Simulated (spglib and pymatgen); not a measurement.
Space group Pmma (No. 51); a = 4.278 Å, b = 2.905 Å, c = 4.558 Å, α = β = γ = 90.00°

| atom | site | symmetry | x | y | z |
|---|---|---|---|---|---|
| Ti | 2f | mm2 | 0.2500 | 0.5000 | 0.7488 |
| Fe | 2e | mm2 | 0.2500 | 0.0000 | 0.3028 |
| H | 2a | .2/m. | 0.0000 | 0.0000 | 0.0000 |

**Question.** Expand the sites to the full conventional cell.

**Answer.** 6 atoms, in fractional coordinates:

```json
[
 {"atom": "Ti", "x": "0.2500", "y": "0.5000", "z": "0.7488"},
 {"atom": "Ti", "x": "0.7500", "y": "0.5000", "z": "0.2512"},
 {"atom": "Fe", "x": "0.2500", "y": "0.0000", "z": "0.3028"},
 {"atom": "Fe", "x": "0.7500", "y": "0.0000", "z": "0.6972"},
 {"atom": "H", "x": "0.0000", "y": "0.0000", "z": "0.0000"},
 {"atom": "H", "x": "0.5000", "y": "0.0000", "z": "0.0000"}
]
```

The structure is the DFT-relaxed one (GGA, GGA+U or r2SCAN) of Materials Project entry mp-1077746. Worked out with spglib and pymatgen to 0.01 Å.
